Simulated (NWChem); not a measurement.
System meant: CH₄Cl₂OSi; SMILES O([SiH](Cl)Cl)C

NWChem input:

```
start job
memory heap 200 mb stack 900 mb global 1100 mb
geometry units angstroms noautoz
  Si    -0.064053    -0.141625     0.469580
  Cl     1.780682     0.630026    -0.068999
  Cl    -0.218999    -2.088399    -0.161357
  O     -1.272300     0.684182    -0.257373
  C     -1.472356     2.098385    -0.205940
  H     -0.136634    -0.109913     1.942408
  H     -2.379544     2.317935    -0.772993
  H     -1.605562     2.442729     0.826868
  H     -0.627250     2.628199    -0.658707
end
basis spherical
  * library def2-svp
end
dft
  odft
  mult 2
  xc pbe0
  iterations 150
  mulliken
end
task dft energy
```

End of the output:

```
                                 NWChem DFT Module
                                 -----------------

 Summary of "ao basis" -> "ao basis" (spherical)
 ------------------------------------------------------------------------------
       Tag                 Description            Shells   Functions and Types
 ---------------- ------------------------------  ------  ---------------------
 Si                         def2-svp                 8       18   4s3p1d
 Cl                         def2-svp                 8       18   4s3p1d
 O                          def2-svp                 6       14   3s2p1d
 C                          def2-svp                 6       14   3s2p1d
 H                          def2-svp                 3        5   2s1p

 Summary of "ao basis" -> "ao basis" (spherical)
 ------------------------------------------------------------------------------
       Tag                 Description            Shells   Functions and Types
 ---------------- ------------------------------  ------  ---------------------
 Si                         def2-svp                 8       18   4s3p1d
 Cl                         def2-svp                 8       18   4s3p1d
 O                          def2-svp                 6       14   3s2p1d
 C                          def2-svp                 6       14   3s2p1d
 H                          def2-svp                 3        5   2s1p

  number of electrons :                   66
  multiplicity        :                    2
 ------------------------------------------------------------------------
  no. of electrons and multiplicity not compatible                  66
 ------------------------------------------------------------------------
 ------------------------------------------------------------------------
  current input line :
    24: task dft energy
 ------------------------------------------------------------------------
 ------------------------------------------------------------------------
 There is an error in the input file
 ------------------------------------------------------------------------
 For more information see the NWChem manual at https://nwchemgit.github.io

0: no. of electrons and multiplicity not compatible:Received an Error in Communication
```

Q: Can this run be used? If not, why, and what is the fix?

A: The program refused the input. Cause: the multiplicity doesn't fit the number of electrons (an even count wants an odd multiplicity, and the reverse). This input runs:
```
start job
memory heap 200 mb stack 900 mb global 1100 mb
geometry units angstroms noautoz
  Si    -0.064053    -0.141625     0.469580
  Cl     1.780682     0.630026    -0.068999
  Cl    -0.218999    -2.088399    -0.161357
  O     -1.272300     0.684182    -0.257373
  C     -1.472356     2.098385    -0.205940
  H     -0.136634    -0.109913     1.942408
  H     -2.379544     2.317935    -0.772993
  H     -1.605562     2.442729     0.826868
  H     -0.627250     2.628199    -0.658707
end
basis spherical
  Si library def2-svp
  Cl library def2-svp
  O library def2-svp
  C library def2-svp
  H library def2-svp
end
dft
  xc pbe0
  iterations 150
  mulliken
end
task dft energy
```
It converges to -1324.74037 Ha (PBE0/def2-SVP).
